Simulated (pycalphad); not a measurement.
All values are pycalphad results on the COST 507 light-alloy database (1999) (1 atm), not direct measurements. These are 1990s assessments: newer ones move some temperatures and phases. Kinetics are ignored, which matters at the lower temperatures.

**Al-0.22Cu-4.1Mg (at.%): equilibrium cooling sequence**

```tsv
T (°C)	phases above	phases below
640.2	LIQUID	FCC_A1 + LIQUID
586.1	FCC_A1 + LIQUID	FCC_A1
372.2	FCC_A1	FCC_A1 + SPHASE
317.1	FCC_A1 + SPHASE	FCC_A1 + SPHASE + TAU
306 ± 6	FCC_A1 + SPHASE + TAU	FCC_A1 + TAU
```

Changes were sought between steps of 20 K, so a narrower field can be missed.

Database names, with the compositions (at.%) that they take in these runs: SPHASE: Al 50 Cu 25 Mg 25; TAU: Al 52-56 Mg 39 Cu 4-9. FCC_A1 is fcc.
